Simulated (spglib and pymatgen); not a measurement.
```
CELL_PARAMETERS angstrom
     -2.83825     2.83825     4.12630
      2.83825    -2.83825     4.12630
      2.83825     2.83825    -4.12630
ATOMIC_POSITIONS crystal
  Sr 0.75000 0.25000 0.50000
  Sr 0.25000 0.75000 0.50000
  Ta 0.50000 0.50000 0.00000
  Ta 0.00000 0.00000 0.00000
  N  0.75000 0.75000 0.00000
  N  0.25000 0.25000 0.00000
  O  0.79457 0.29457 0.08914
  O  0.20543 0.70543 0.91086
  O  0.29457 0.20543 0.50000
  O  0.70543 0.79457 0.50000
```

Question: Give the reciprocal lattice vectors (with 2π) and the volume of the Brillouin zone.

Answer: rows in 1/Å:
```
0.0000  1.1069  0.7614
1.1069  0.0000  0.7614
1.1069  1.1069  0.0000
```

Zone volume 1.866 Å⁻³.

Question: How many irreducible k-points remain of a Γ-centred 6×6×6 mesh, with time reversal?

Answer: 30 of 216.

The structure is the DFT-relaxed one (GGA, GGA+U or r2SCAN) of Materials Project entry mp-552454. Analysis: spglib and pymatgen, 0.01 Å.
